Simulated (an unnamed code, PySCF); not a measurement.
Gas-phase reaction in SMILES: Br[Si](Br)(Br)Br [tetrabromosilane] -> Br[Si](Br)Br + Br atom (the Br-Si bond at the site shown breaks; other sites are not compared here)
Each molecule is optimised on its own at B3LYP-D3(BJ)/def2-TZVP (unnamed code). Frequencies are from the unnamed code or PySCF.

Wanted: bond dissociation energy (enthalpy at 298 K, with B3LYP-D3(BJ) rigid-rotor harmonic-oscillator terms), in kcal/mol. Correlated levels leave the core frozen unless marked. Open shells are spin-unrestricted. No spin-orbit coupling. The frozen core is the preceding noble-gas configuration, with the filled d and f shells of earlier blocks. Non-relativistic. CBS(X,Y): correlation extrapolated as X^-3; Hartree-Fock from the larger set.

CCSD(T)/CBS(def2-TZVPPD,def2-QZVPPD) (unnamed code) gives 92.3 kcal/mol.

Problem. Another calculation gave 87.4 kcal/mol. Which level was it?
A. revPBE/def2-TZVPD (unnamed code)
B. LC-wPBE/def2-TZVPD (unnamed code)
C. BLYP/def2-TZVPD (unnamed code)
D. PBE-QIDH/def2-TZVPD (unnamed code)

Solution. B, LC-wPBE/def2-TZVPD (unnamed code). The others give 78.1 (BLYP), 80.8 (revPBE), 91.5 (PBE-QIDH) kcal/mol.
